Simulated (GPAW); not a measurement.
# NaMnSe2: a ladder in all numerical settings together

Aim: see how far moments and order energies of NaMnSe2 move with all numerical settings together, and what each rung costs.

Program: GPAW 26.7.0. Level of theory: PBE; plane waves with GPAW's PAW setups, scalar-relativistic. Results are calculated unless marked as measured.

### 1. The structure

Symmetry: P3m1, No. 156, trigonal system. The conventional cell has a = 4.026 Å, b = 4.026 Å, c = 7.234 Å, α = 90.00°, β = 90.00°, γ = 120.00°. Na has 6 Se at 2.92 to 3.16 Å nearest. Nearest to Mn lie 4 Se at 2.30 to 2.54 Å. Nearest to Se lie 1 Mn at 2.30 Å and 3 Na at 2.92 Å. Nearest to Se lie 3 Mn at 2.54 Å and 3 Na at 3.16 Å. Farther neighbours and most contacts between anions are not listed.

The cell comes from a database of computed structures and need not be the stable phase.

### 2. Rung 1 (280 eV, mesh 4×4×2), start ferro +

Several settings change at once from rung to rung, from a quick look to a careful run; the headings and inputs name them.

File order1.py:

```python
import json
import numpy as np
from ase import Atoms
from ase.parallel import paropen, parprint
from gpaw import GPAW

atoms = Atoms(['Na', 'Mn', 'Se', 'Se'],
    cell=[[4.0257574, 0.0, 0.0],
         [-2.0128787, 3.48640817, 0.0],
         [0.0, 0.0, 7.234137]],
    scaled_positions=[[0.0, 0.0, 0.772881],
         [0.33333333, 0.66666667, 0.334383],
         [0.33333333, 0.66666667, 0.017118],
         [0.66666667, 0.33333333, 0.476518]],
    pbc=True,
    magmoms=[0.0, 4.5, 0.0, 0.0])
atoms.calc = GPAW(mode={'name': 'pw', 'ecut': 280},
    xc='PBE',
    kpts={'size': (4, 4, 2), 'gamma': True},
    occupations={'name': 'fermi-dirac', 'width': 0.2},
    convergence={'density': 0.0001, 'energy': 1e-05},
    maxiter=200,
    symmetry={'tolerance': 1e-4},
    txt='order1.txt')
e = atoms.get_potential_energy(force_consistent=True)
res = {'free_energy': e, 'energy_sigma0': atoms.get_potential_energy(), 'fermi_energy': atoms.calc.get_fermi_level()}
res['moments'] = atoms.get_magnetic_moments().tolist()
res['total'] = atoms.get_magnetic_moment()
parprint('site moments (muB):', np.round(res['moments'], 3))
parprint(f"total moment: {res['total']:.3f} muB")
parprint(f'free energy: {e:.6f} eV')
atoms.calc.write('order1.gpw')
with paropen('results.json', 'w') as f:
    json.dump(res, f)
```

Launch:

```sh
> OMP_NUM_THREADS=1 mpirun -n 4 gpaw python order1.py > order1.log
```

Numbers of over 12 decimals in the logs are rounded to 6 here.

What it wrote:

```text
site moments (muB): [ 0.01   3.771 -0.107 -0.017]
total moment: 4.043 muB
free energy: -20.051609 eV

--- order1.txt ---
Input parameters:
  mode=PW(ecut=280),
  convergence={'density': 0.0001, 'energy': 1e-05},
  kpts=MonkhorstPack(size=(4, 4, 2), gamma=True),
  maxiter=200,
  occupations=Occupations(name='fermi-dirac', width=0.2),
  symmetry=Symmetry(tolerance=0.0001),
  xc=XC(name='PBE')

Diagonalizing LCAO Hamiltonian
Converting LCAO to pw mode

       Na

             Se
         Mn

         Se

Atoms  # Å, Bohr magnetons
|   | symbol |         x |        y |        z |    initial magnetic moments |
|---|--------|-----------|----------|----------|-----------------------------|
| 0 |     Na |  0.000000 | 0.000000 | 5.591127 | ( 0.0000,  0.0000,  0.0000) |
| 1 |     Mn | -0.000000 | 2.324272 | 2.418972 | ( 0.0000,  0.0000,  4.5000) |
| 2 |     Se | -0.000000 | 2.324272 | 0.123834 | ( 0.0000,  0.0000,  0.0000) |
| 3 |     Se |  2.012879 | 1.162136 | 3.447196 | ( 0.0000,  0.0000,  0.0000) |

Unit cell  # Å
| periodic |         x |        y |        z |  lengths |     angles |
|----------|-----------|----------|----------|----------|------------|
|      yes |  4.025757 | 0.000000 | 0.000000 | 4.025757 |  90.000000 |
|      yes | -2.012879 | 3.486408 | 0.000000 | 4.025757 |  90.000000 |
|      yes |  0.000000 | 0.000000 | 7.234137 | 7.234137 | 120.000000 |

Number of symmetries: 6

BZ-sampling:
  Number of BZ points: 32
  Number of IBZ points: 8

  Monkhorst-Pack size: [4, 4, 2]
  Monkhorst-Pack shift: [0.125, 0.125, 0.25]

Plane wave coefficients: 1100
Cutoff: 280.0 eV

Spin-components: 2 (collinear spins)
Bands:           28
Projectors:      21
Spin-degeneracy: 1
Datatype:        complex128

Parallelization:
  kpt:    4
  domain: 1
  band:   1

Density:
  Valence electrons: 34.0
  Components: 2
  Grid points: [16 16 28]
  Charge: 0.0  # |e|

Potential:
  Grid points: [16 16 28]

[... setups left out ...]
Reference energy: -168139.762832  # eV

eigensolver:
  PPCG
  Converge bands: occupied
  niter=2

density mixing:
  MSR1-Mixer
  Pratt-step length: 0.05
  Maximum mixing coefficient: 0.75
  Old densities: 10
  SVD Regularization: 0.005
  Good broyden scale: 1.0
  Trust region scale: 1.0
  Backstep threshold: 4.0
  History deletion threshold: 6.0
  Fourier metric: weight=20.0, sigma=0.015

occupation numbers:
  Fermi-Dirac:
    width: 0.2000  # eV

poisson solver:
  ecut: 2240.0  # eV

xc functional:
  name: PBE with 2 nearest neighbor stencil

convergence criteria:
- Maximum integral of absolute [dens]ity change: 0.0001 electrons / valence electron
- Maximum [total energy] change in last 3 cyles: 1e-05 eV / valence electron
- Maximum integral of absolute [eigenst]ate change: 4e-08 eV^2 / valence electron
maximum number of iterations: 200

SCF iterations
|iter     |      energy | eigst |  dens |  magmom |
|---------|-------------|-------|-------|---------|
|iter:   1|       0s |  -20.059380 | -0.56 |       |  +4.5104|
|iter:   2|       0s |  -19.995762 | -2.55 | -1.18 |  +4.4871|
|iter:   3|       0s |  -20.183763 | -2.02 | -1.21 |  +4.2676|
|iter:   4|       1s |  -20.047064 | -2.04 | -1.30 |  +4.2087|
|iter:   5|       1s |  -19.934874 | -2.44 | -1.42 |  +4.1018|
|iter:   6|       1s |  -19.933996 | -3.80 | -2.01 |  +4.0788|
|iter:   7|       2s |  -19.936160 | -4.20 | -2.32 |  +4.0550|
|iter:   8|       2s |  -19.937147 | -4.93 | -2.70 |  +4.0487|
|iter:   9|       2s |  -19.937342 | -5.72 | -3.05 |  +4.0459|
|iter:  10|       3s |  -19.937520 | -6.15 | -3.36 |  +4.0442|
|iter:  11|       3s |  -19.937609c| -6.96 | -3.74 |  +4.0435|
|iter:  12|       3s |  -19.937647c| -7.38 | -4.07c|  +4.0430|
|iter:  13|       3s |  -19.937652c| -7.65c| -4.61c|  +4.0430|

Converged in 13 steps
Energy contributions relative to reference atoms: (reference = -168139.762832)

Energy contributions:
  Kinetic:          27.175621
  Coulomb:         -25.491836
  Zero:             -0.012256
  External:          0.000000
  Xc:              -21.495224
  Entropy:          -0.227914
  Spinorbit:         0.000000
  ----------------------------
  Free energy:     -20.051609
  Extrapolated:    -19.937652

dipole moment: (-3.587592, -2.271283, -21.939620)  # |e|*Ang

Total magnetic moment: (0.000000, 0.000000, 4.043017)

Local magnetic moments
|        x |        y |         z |
|----------|----------|-----------|
| 0.000000 | 0.000000 |  0.009927 |  # Na   0
| 0.000000 | 0.000000 |  3.770741 |  # Mn   1
| 0.000000 | 0.000000 | -0.106817 |  # Se   2
| 0.000000 | 0.000000 | -0.017325 |  # Se   3

Fermi level: 3.035
Eigenvalues  # (at kpt = [0.000, 0.000, 0.000])
| band index |      eig [eV] | occ [0-1] |      eig [eV] | occ [0-1] |
|------------|---------------|-----------|---------------|-----------|
|          0 |       -78.294 |     1.000 |       -74.097 |     1.000 |
|        ... |               |           |               |           |
|          8 |        -8.825 |     1.000 |        -8.953 |     1.000 |
|          9 |        -1.138 |     1.000 |        -0.851 |     1.000 |
|         10 |        -0.714 |     1.000 |         0.702 |     1.000 |
|         11 |        -0.713 |     1.000 |         0.702 |     1.000 |
|         12 |        -0.457 |     1.000 |         0.892 |     1.000 |
|         13 |         0.353 |     1.000 |         2.627 |     0.885 |
|         14 |         0.353 |     1.000 |         2.627 |     0.885 |
|         15 |         2.918 |     0.642 |         4.396 |     0.001 |
|         16 |         2.918 |     0.642 |         4.396 |     0.001 |
|         17 |         3.480 |     0.097 |         5.385 |     0.000 |
|         18 |         3.813 |     0.020 |         5.585 |     0.000 |
|         19 |         3.813 |     0.020 |         5.725 |     0.000 |
|         20 |         4.906 |     0.000 |         5.726 |     0.000 |
|         21 |         7.532 |     0.000 |         7.977 |     0.000 |
|         22 |         9.753 |     0.000 |        10.037 |     0.000 |
|         23 |         9.753 |     0.000 |        10.606 |     0.000 |
|        ... |               |           |               |           |
|         27 |        12.426 |     0.000 |        12.432 |     0.000 |

No gap
No difference between direct/indirect transitions
```

Wall time 7.1 s (4 MPI ranks of Arm Neoverse V1, shared host); peak memory 0.65 GiB.

Spin moment in the augmentation sphere by atom:

```tsv
atom	spin moment in the augmentation sphere (μB)
Na1	0.01
Mn2	3.77
Se3	-0.11
Se4	-0.02
```

Numbers from this step:

* magnetization: 4.043 μB
* final state: ferromagnetic

After 13 cycles the largest moment stands at 3.77 μB.

### 3. Rung 1 (280 eV, mesh 4×2×2), start antiferro q=(0,1/2,0) +-

The second start gives the energy difference between the two end states, the quantity that is followed up the ladder. Its q is in fractions of the reciprocal vectors of the first run's cell.

File order2.py:

```python
import json
import numpy as np
from ase import Atoms
from ase.parallel import paropen, parprint
from gpaw import GPAW

atoms = Atoms(['Na', 'Na', 'Mn', 'Mn', 'Se', 'Se', 'Se', 'Se'],
    cell=[[4.0257574, 0.0, 0.0],
         [-4.0257574, 6.97281635, 0.0],
         [0.0, 0.0, 7.234137]],
    scaled_positions=[[0.0, 0.0, 0.772881],
         [0.0, 0.5, 0.772881],
         [0.33333333, 0.33333334, 0.334383],
         [0.33333333, 0.83333334, 0.334383],
         [0.33333333, 0.33333334, 0.017118],
         [0.33333333, 0.83333334, 0.017118],
         [0.66666667, 0.16666666, 0.476518],
         [0.66666667, 0.66666667, 0.476518]],
    pbc=True,
    magmoms=[0.0, 0.0, 4.5, -4.5, 0.0, 0.0, 0.0, 0.0])
atoms.calc = GPAW(mode={'name': 'pw', 'ecut': 280},
    xc='PBE',
    kpts={'size': (4, 2, 2), 'gamma': True},
    occupations={'name': 'fermi-dirac', 'width': 0.2},
    convergence={'density': 0.0001, 'energy': 1e-05},
    maxiter=200,
    symmetry={'tolerance': 1e-4},
    txt='order2.txt')
e = atoms.get_potential_energy(force_consistent=True)
res = {'free_energy': e, 'energy_sigma0': atoms.get_potential_energy(), 'fermi_energy': atoms.calc.get_fermi_level()}
res['moments'] = atoms.get_magnetic_moments().tolist()
res['total'] = atoms.get_magnetic_moment()
parprint('site moments (muB):', np.round(res['moments'], 3))
parprint(f"total moment: {res['total']:.3f} muB")
parprint(f'free energy: {e:.6f} eV')
atoms.calc.write('order2.gpw')
with paropen('results.json', 'w') as f:
    json.dump(res, f)
```

Launch:

```sh
> OMP_NUM_THREADS=1 mpirun -n 4 gpaw python order2.py > order2.log
```

What it wrote:

```text
site moments (muB): [ 1.000e-03 -1.000e-03  3.679e+00 -3.679e+00 -9.300e-02  9.300e-02
 -1.100e-02  1.100e-02]
total moment: 0.000 muB
free energy: -40.075966 eV

--- order2.txt ---
Input parameters:
  mode=PW(ecut=280),
  convergence={'density': 0.0001, 'energy': 1e-05},
  kpts=MonkhorstPack(size=(4, 2, 2), gamma=True),
  maxiter=200,
  occupations=Occupations(name='fermi-dirac', width=0.2),
  symmetry=Symmetry(tolerance=0.0001),
  xc=XC(name='PBE')

Diagonalizing LCAO Hamiltonian
Converting LCAO to pw mode

         Na

            Na Se
           Mn
                  Se
              Mn
           Se

              Se

Atoms  # Å, Bohr magnetons
|   | symbol |         x |        y |        z |    initial magnetic moments |
|---|--------|-----------|----------|----------|-----------------------------|
| 0 |     Na |  0.000000 | 0.000000 | 5.591127 | ( 0.0000,  0.0000,  0.0000) |
| 1 |     Na | -2.012879 | 3.486408 | 5.591127 | ( 0.0000,  0.0000,  0.0000) |
| 2 |     Mn | -0.000000 | 2.324272 | 2.418972 | ( 0.0000,  0.0000,  4.5000) |
| 3 |     Mn | -2.012879 | 5.810680 | 2.418972 | ( 0.0000,  0.0000, -4.5000) |
| 4 |     Se | -0.000000 | 2.324272 | 0.123834 | ( 0.0000,  0.0000,  0.0000) |
| 5 |     Se | -2.012879 | 5.810680 | 0.123834 | ( 0.0000,  0.0000,  0.0000) |
| 6 |     Se |  2.012879 | 1.162136 | 3.447196 | ( 0.0000,  0.0000,  0.0000) |
| 7 |     Se | -0.000000 | 4.648544 | 3.447196 | ( 0.0000,  0.0000,  0.0000) |

Number of symmetries: 1

BZ-sampling:
  Number of BZ points: 16
  Number of IBZ points: 12

  Monkhorst-Pack size: [4, 2, 2]
  Monkhorst-Pack shift: [0.125, 0.25, 0.25]

[...]
Energy contributions:
  Kinetic:          52.977409
  Coulomb:         -49.739061
  Zero:             -0.020463
  External:          0.000000
  Xc:              -42.670380
  Entropy:          -0.623471
  Spinorbit:         0.000000
  ----------------------------
  Free energy:     -40.075966
  Extrapolated:    -39.764231

dipole moment: (-7.174373, -4.560717, -43.910463)  # |e|*Ang

Total magnetic moment: (0.000000, 0.000000, 0.000003)

Local magnetic moments
|        x |        y |         z |
|----------|----------|-----------|
| 0.000000 | 0.000000 |  0.000958 |  # Na   0
| 0.000000 | 0.000000 | -0.000959 |  # Na   1
| 0.000000 | 0.000000 |  3.678776 |  # Mn   2
| 0.000000 | 0.000000 | -3.678767 |  # Mn   3
| 0.000000 | 0.000000 | -0.093204 |  # Se   4
| 0.000000 | 0.000000 |  0.093206 |  # Se   5
| 0.000000 | 0.000000 | -0.011277 |  # Se   6
| 0.000000 | 0.000000 |  0.011278 |  # Se   7

Fermi level: 2.906
Eigenvalues  # (at kpt = [0.000, 0.000, 0.000])
| band index |      eig [eV] | occ [0-1] |      eig [eV] | occ [0-1] |
|------------|---------------|-----------|---------------|-----------|
|          0 |       -78.153 |     1.000 |       -78.153 |     1.000 |
|        ... |               |           |               |           |
|         25 |         0.519 |     1.000 |         0.519 |     1.000 |
|         26 |         0.809 |     1.000 |         0.809 |     1.000 |
|         27 |         0.923 |     1.000 |         0.923 |     1.000 |
|         28 |         1.120 |     1.000 |         1.120 |     1.000 |
[...]
|         38 |         5.230 |     0.000 |         5.230 |     0.000 |
|         39 |         5.281 |     0.000 |         5.281 |     0.000 |
|         40 |         5.485 |     0.000 |         5.485 |     0.000 |
|        ... |               |           |               |           |
|         44 |         8.583 |     0.000 |         8.583 |     0.000 |

No gap
No difference between direct/indirect transitions

[key lines of the parts left out:]
Converged in 14 steps
```

Run time: 20 s. Hardware: 4 MPI ranks; peak memory 0.79 GiB.

Spin moment in the augmentation sphere by atom:

```tsv
atom	spin moment in the augmentation sphere (μB)
Na1	0.00
Na2	0.00
Mn3	3.68
Mn4	-3.68
Se5	-0.09
Se6	0.09
Se7	-0.01
Se8	0.01
```

Read from the output:

- magnetization: 0 μB
- final state: antiferromagnetic

This start lies +13.6 meV a seeded atom from the first; its largest moment is 3.68 μB.

### 4. Rung 2 (380 eV, mesh 4×4×2), start ferro +

order1.py is the script of step 2 with these lines changed:

```diff
@@ -16,6 +16,6 @@
     magmoms=[0.0, 4.5, 0.0, 0.0])
-atoms.calc = GPAW(mode={'name': 'pw', 'ecut': 280},
+atoms.calc = GPAW(mode={'name': 'pw', 'ecut': 380},
     xc='PBE',
     kpts={'size': (4, 4, 2), 'gamma': True},
-    occupations={'name': 'fermi-dirac', 'width': 0.2},
+    occupations={'name': 'fermi-dirac', 'width': 0.15},
     convergence={'density': 0.0001, 'energy': 1e-05},
```

Launch:

```sh
> OMP_NUM_THREADS=1 mpirun -n 4 gpaw python order1.py > order1.log
```

What it wrote:

```text
site moments (muB): [ 0.01   3.788 -0.123 -0.019]
total moment: 4.027 muB
free energy: -20.158795 eV

--- order1.txt ---
Input parameters:
  mode=PW(ecut=380),
  convergence={'density': 0.0001, 'energy': 1e-05},
  kpts=MonkhorstPack(size=(4, 4, 2), gamma=True),
  maxiter=200,
  occupations=Occupations(name='fermi-dirac', width=0.15),
  symmetry=Symmetry(tolerance=0.0001),
  xc=XC(name='PBE')

[...]
|         11 |        -0.726 |     1.000 |         0.700 |     1.000 |
[...]
|         21 |         7.523 |     0.000 |         7.970 |     0.000 |
|         22 |         9.745 |     0.000 |        10.030 |     0.000 |
|         23 |         9.745 |     0.000 |        10.598 |     0.000 |
|        ... |               |           |               |           |
|         27 |        12.426 |     0.000 |        13.098 |     0.000 |

No gap
No difference between direct/indirect transitions

[key lines of the parts left out:]
Free energy:     -20.158795
Converged in 12 steps
dipole moment: (-3.579499, -2.273586, -21.928610)  # |e|*Ang
Fermi level: 2.997
```

The job ended after 8.7 s (4 MPI ranks; peak memory 0.73 GiB; 34 s of CPU time).

Numbers from this step:

```yaml
magnetization: 4.027 μB
final_state: ferromagnetic
largest_moment: 3.788 μB
```

The largest moment moves by +0.02 μB from rung 1, at 1.3 times its CPU time.

### 5. Rung 2 (380 eV, mesh 4×2×2), start antiferro q=(0,1/2,0) +-

order2.py is the script of step 3 with these lines changed:

```diff
@@ -20,6 +20,6 @@
     magmoms=[0.0, 0.0, 4.5, -4.5, 0.0, 0.0, 0.0, 0.0])
-atoms.calc = GPAW(mode={'name': 'pw', 'ecut': 280},
+atoms.calc = GPAW(mode={'name': 'pw', 'ecut': 380},
     xc='PBE',
     kpts={'size': (4, 2, 2), 'gamma': True},
-    occupations={'name': 'fermi-dirac', 'width': 0.2},
+    occupations={'name': 'fermi-dirac', 'width': 0.15},
     convergence={'density': 0.0001, 'energy': 1e-05},
```

Launch:

```sh
> OMP_NUM_THREADS=1 mpirun -n 4 gpaw python order2.py > order2.log
```

What it wrote:

```text
site moments (muB): [ 1.00e-03 -1.00e-03  3.70e+00 -3.70e+00 -1.06e-01  1.06e-01 -1.20e-02
  1.20e-02]
total moment: 0.000 muB
free energy: -40.243482 eV

--- order2.txt ---
Input parameters:
  mode=PW(ecut=380),
  convergence={'density': 0.0001, 'energy': 1e-05},
  kpts=MonkhorstPack(size=(4, 2, 2), gamma=True),
  maxiter=200,
  occupations=Occupations(name='fermi-dirac', width=0.15),
[...]
|         28 |         1.110 |     1.000 |         1.110 |     1.000 |
[...]
|         38 |         5.233 |     0.000 |         5.233 |     0.000 |
|         39 |         5.282 |     0.000 |         5.282 |     0.000 |
|         40 |         5.487 |     0.000 |         5.487 |     0.000 |
|        ... |               |           |               |           |
|         44 |         8.572 |     0.000 |         8.572 |     0.000 |

No gap
No difference between direct/indirect transitions

[key lines of the parts left out:]
Free energy:     -40.243482
Converged in 14 steps
dipole moment: (-7.161828, -4.568454, -43.894907)  # |e|*Ang
Fermi level: 2.857
```

The job ended after 35 s (4 MPI ranks; peak memory 0.95 GiB; 2.3 min of CPU time).

This step gave:

* magnetization: 0 μB
* final state: antiferromagnetic
* largest moment: 3.700 μB

This start lies +37.1 meV a seeded atom from the first, a change of +23.4 meV since rung 1; its largest moment is 3.70 μB.

### 6. Rung 3 (500 eV, mesh 6×6×6), start ferro +

order1.py is the script of step 4 with these lines changed:

```diff
@@ -16,6 +16,6 @@
     magmoms=[0.0, 4.5, 0.0, 0.0])
-atoms.calc = GPAW(mode={'name': 'pw', 'ecut': 380},
+atoms.calc = GPAW(mode={'name': 'pw', 'ecut': 500},
     xc='PBE',
-    kpts={'size': (4, 4, 2), 'gamma': True},
-    occupations={'name': 'fermi-dirac', 'width': 0.15},
+    kpts={'size': (6, 6, 6), 'gamma': True},
+    occupations={'name': 'fermi-dirac', 'width': 0.1},
     convergence={'density': 0.0001, 'energy': 1e-05},
```

Launch:

```sh
> OMP_NUM_THREADS=1 mpirun -n 4 gpaw python order1.py > order1.log
```

What it wrote:

```text
site moments (muB): [ 0.009  3.793 -0.137 -0.012]
total moment: 4.004 muB
free energy: -20.132187 eV

--- order1.txt ---
Input parameters:
  mode=PW(ecut=500),
  convergence={'density': 0.0001, 'energy': 1e-05},
  kpts=MonkhorstPack(size=(6, 6, 6), gamma=True),
  maxiter=200,
  occupations=Occupations(name='fermi-dirac', width=0.1),
  symmetry=Symmetry(tolerance=0.0001),
  xc=XC(name='PBE')

[...]
|         11 |        -0.720 |     1.000 |         0.723 |     1.000 |
[...]
|         21 |         7.525 |     0.000 |         7.966 |     0.000 |
|         22 |         9.759 |     0.000 |        10.012 |     0.000 |
|         23 |         9.759 |     0.000 |        10.612 |     0.000 |
|        ... |               |           |               |           |
|         27 |        12.420 |     0.000 |        12.377 |     0.000 |

No gap
No difference between direct/indirect transitions

[key lines of the parts left out:]
Free energy:     -20.132187
Converged in 12 steps
dipole moment: (-3.577211, -2.274937, -21.923661)  # |e|*Ang
Fermi level: 2.973
```

Elapsed: 34 s, on 4 MPI ranks; peak memory 0.86 GiB; 2.2 min of CPU time.

Numbers from this step:

```
magnetization  : 4.004 μB
final state    : ferromagnetic
largest moment : 3.793 μB
```

The largest moment is that of rung 2, at 3.9 times its CPU time.

(Continued in part 2 of 2.)

[Logs and program files are shortened in this print: banners, set-up blocks, solver, clock and traceback lines can be left out without a mark of their own.]

[Logs are printed without paths, hosts, clocks, repeated set-up lines and the standing remarks that a program may print on its own settings, such as how far it seeks lower states.]

[Hosts, paths, dates, database ids (printed as entryN), source tags and the programs' standing remarks are cut or masked in the printed files.]

[Where a cell is said to come from a database of computed structures, the database is the Materials Project.]
